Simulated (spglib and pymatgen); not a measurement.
```cif
data_Cs12Ga2K6Sb8
_chemical_formula_sum 'K6 Cs12 Ga2 Sb8'
_space_group_name_H-M_alt 'P63/mmc'
_space_group_IT_number 194
_space_group_name_Hall '-P 6c 2c'
_cell_length_a 11.16826
_cell_length_b 11.16826
_cell_length_c 11.70399
_cell_angle_alpha 90.000
_cell_angle_beta 90.000
_cell_angle_gamma 120.000
loop_
_atom_site_label
_atom_site_type_symbol
_atom_site_symmetry_multiplicity
_atom_site_Wyckoff_symbol
_atom_site_fract_x
_atom_site_fract_y
_atom_site_fract_z
_atom_site_occupancy
K1 K 6 h 0.11904 0.23807 0.25000 1
Cs1 Cs 12 k 0.41883 0.20942 0.04164 1
Ga1 Ga 2 c 0.33333 0.66667 0.25000 1
Sb1 Sb 6 h 0.05476 0.52738 0.25000 1
Sb2 Sb 2 a 0.00000 0.00000 0.00000 1
```

Problem. Compute the powder pattern for neutron radiation (λ = 1.5401 Å).

Solution. Simulated powder pattern, neutron, λ = 1.5401 Å (kinematic, ideal powder, no thermal factors, coherent scattering alone; the 30 strongest lines at most, above 1 %, up to 2θ = 90°):

```
2θ (°)  I/Imax (%)                    hkl
------  ----------  ---------------------
11.86           13             (1 0 -1 1)
23.84           12             (2 0 -2 2)
24.58           29             (1 0 -1 3)
28.69           30             (3 0 -3 1)
28.76          100             (2 1 -3 2)
30.52           21                 (0004)
32.02           23             (2 2 -4 0)
44.82           18             (2 2 -4 4)
47.06           41             (3 2 -5 3)
47.97           34             (3 0 -3 5)
48.87           25             (3 3 -6 0)
49.58           36             (5 0 -5 2)
53.16          9.2             (2 1 -3 6)
55.73          9.3             (1 0 -1 7)
58.72           21             (3 3 -6 4)
58.85          9.4             (4 1 -5 5)
60.20          9.1             (5 2 -7 1)
70.43           30             (3 2 -5 7)
70.90           11             (6 0 -6 5)
72.17           23             (6 2 -8 2)
72.49           12  (5 3 -8 3)+(7 0 -7 3)
73.19           16             (5 2 -7 5)
73.90           13             (7 1 -8 0)
78.93           12             (5 4 -9 2)
79.36           12             (3 0 -3 9)
80.66           10  (5 3 -8 5)+(7 0 -7 5)
81.45          8.4             (5 4 -9 3)
82.02           15             (7 1 -8 4)
83.64          9.4             (8 0 -8 3)
87.18           12            (5 5 -10 0)
```

The structure is the DFT-relaxed one (GGA, GGA+U or r2SCAN) of Materials Project entry mp-541811. By spglib and pymatgen, symprec 0.01 Å.
